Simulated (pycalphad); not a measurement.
Computed with pycalphad from the COST 507 light-alloy database (1999), at 1 atm. The database dates from 1999; later assessments differ in places, in temperatures and in the compounds included. Diffusion is slow at the low end, where real alloys seldom reach equilibrium.

Q: How does the equilibrium phase assembly of Sn-70.8Zr (at.%) change on cooling from 2000 K to 500 K?

A: 
| T (K) | phases above | phases below |
|---|---|---|
| 1868.5 | liquid + SN3ZR5 | bcc + SN3ZR5 |
| 1595.8 | bcc + SN3ZR5 | SN3ZR5 + SNZR4 |
Changes were sought between steps of 25 K, so a narrower field can be missed. At the top of the range, 2000 K, the alloy is not yet fully liquid: it holds liquid + SN3ZR5.

Database names, with the compositions (at.%) that they take in these runs: SN3ZR5: Zr 62 Sn 38; SNZR4: Zr 80 Sn 20.
